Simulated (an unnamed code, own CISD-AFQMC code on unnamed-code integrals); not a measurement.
C2H3NSi, SMILES `[C-]#[N+][C][SiH3]` (excited singlet) (charge 0, multiplicity 1). This singlet is an excited state, 0.57 eV above the relaxed triplet at the level B3LYP/cc-pVTZ // PBE0-D3(BJ)/def2-TZVP (unnamed code).

Cartesian coordinates (Å):
SMILES: [SiH3][C][N+]#[C-]
```xyz
7

C      2.8555    -0.0316    -0.2199
N      1.7338    -0.3567     0.0729
C      0.5811    -0.7926     0.4345
Si    -0.9785     0.1604    -0.0161
H     -1.6086     0.4345     1.2993
H     -1.7824    -0.8294    -0.7754
H     -0.8010     1.4155    -0.7954
```
Charge 0, multiplicity 1.

Frozen-core correlation energies in cc-pVDZ at a geometry from PBE0-D3(BJ)/def2-TZVP, on an HF energy of -420.70978 Ha (<S^2> = 0.00, restricted and unstable towards unrestricted orbitals). Wave-function levels are from the unnamed code, the walk from an own CISD-AFQMC code on the unnamed code integrals (time step 0.005/Ha, trial state from CCSD amplitudes, largest double 0.07).

```
level    correlation energy (mHa)
-------  ------------------------
MP2                        -469.1
CCSD                       -515.7
CCSD(T)                    -537.6
```

Q: What correlation energy does phaseless AFQMC give, and where does it lie among these levels?

A: -541.2 ± 0.4 mHa (one standard error). AFQMC minus each level: MP2 -72.1 mHa, CCSD -25.4 mHa, CCSD(T) -3.5 mHa.
